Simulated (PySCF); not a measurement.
Metal–ligand bonds in Ti(OCH3)3–Y. Isolated molecules, 0 K electronic values unless said otherwise. One relaxed conformer stands for each flexible species; it need not be the lowest. Multiplicities are imposed; where one is given, others were not computed. Strings in code marks are SMILES.

B3LYP has the VWN-RPA correlation part, as in Gaussian. 

A: free radical CH3 (`[CH3]`)
B: free radical NH2 (`[NH2]`)
C: free radical N(CH3)2 (`[N](C)C`)
D: free radical SH
E: free radical OH (`[OH]`)

**Question.** Order them by highest occupied spin orbital (lowest first) at the level PySCF with B3LYP-D3(BJ)/def2-TZVP // TPSS-D3(BJ)/def2-SVP.

**Answer.** E (-8.82 eV), B (-8.54 eV), D (-7.17 eV), C (-6.89 eV), A (-6.45 eV)
